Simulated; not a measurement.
Potential energy curve for C2H3F, SMILES C=CF. The C2–F6 bond (C2 also carries C, H; F6 carries nothing else) is pulled apart rigidly from the PBE0/def2-TZVP optimised geometry.

Levels: RKS-PBE = restricted PBE/cc-pVTZ; UKS-PBE = unrestricted PBE/cc-pVTZ; UKS-B3LYP = unrestricted B3LYP/cc-pVTZ; MRCISD+Q = FIC MRCISD+Q on CASSCF(2,2)/cc-pVTZ, frozen core.

Energies relative to the lowest point of each curve near equilibrium, in kJ/mol; the last columns give the difference from MRCISD+Q:

```csv
R / Å,RKS-PBE,UKS-PBE,UKS-B3LYP,MRCISD+Q,RKS-PBE − MRCISD+Q,UKS-PBE − MRCISD+Q,UKS-B3LYP − MRCISD+Q
1.06,306.5,306.5,297.5,300.8,5.7,5.7,-3.3
1.13,148.8,148.8,142.4,143.0,5.8,5.8,-0.6
1.20,59.3,59.3,55.0,54.4,4.9,4.9,0.6
1.25,24.0,24.0,21.2,20.3,3.6,3.6,0.8
1.31,3.6,3.6,2.5,2.1,1.5,1.5,0.4
1.34,0.3,0.3,0.0,0.0,0.3,0.3,0.0
1.36,0.0,0.0,0.3,0.6,-0.6,-0.6,-0.3
1.44,11.3,11.3,13.8,15.9,-4.6,-4.6,-2.1
1.48,22.4,22.4,26.0,29.1,-6.8,-6.8,-3.2
1.55,47.5,47.5,53.0,58.2,-10.7,-10.7,-5.2
1.65,90.8,90.8,99.0,107.1,-16.3,-16.3,-8.1
1.82,170.9,170.9,183.7,196.0,-25.1,-25.1,-12.2
1.99,247.7,247.7,265.2,279.8,-32.1,-32.1,-14.6
2.21,333.8,333.8,356.6,370.4,-36.6,-36.6,-13.8
2.40,394.5,394.3,410.0,427.7,-33.2,-33.5,-17.8
2.72,471.5,456.0,462.0,482.9,-11.4,-26.9,-20.9
2.89,501.6,475.4,478.9,497.3,4.2,-22.0,-18.4
3.28,550.3,502.8,503.1,512.1,38.2,-9.3,-9.1
3.65,578.7,516.9,515.1,516.5,62.1,0.4,-1.4
4.00,595.6,524.6,521.3,518.0,77.6,6.7,3.3
4.65,612.7,531.9,526.7,518.9,93.8,13.0,7.8
```

RKS-PBE is furthest from MRCISD+Q at 4.65 (93.8 kJ/mol, above); its mean absolute difference over the points is 22.6 kJ/mol.

UKS-PBE is furthest from MRCISD+Q at 2.21 (-36.6 kJ/mol, below); its mean absolute difference over the points is 12.7 kJ/mol.

UKS-B3LYP is furthest from MRCISD+Q at 2.72 (-20.9 kJ/mol, below); its mean absolute difference over the points is 6.9 kJ/mol.

The restricted form behind RKS-PBE keeps the bonding electrons paired and can't separate into open-shell fragments. The unrestricted determinant behind UKS-PBE is spin-contaminated at 2.40 to 4.65 Å (<S²> up to 0.8, against 0.00 for a pure singlet). The unrestricted determinant behind UKS-B3LYP is spin-contaminated at 2.21 to 4.65 Å (<S²> up to 0.9, against 0.00 for a pure singlet).
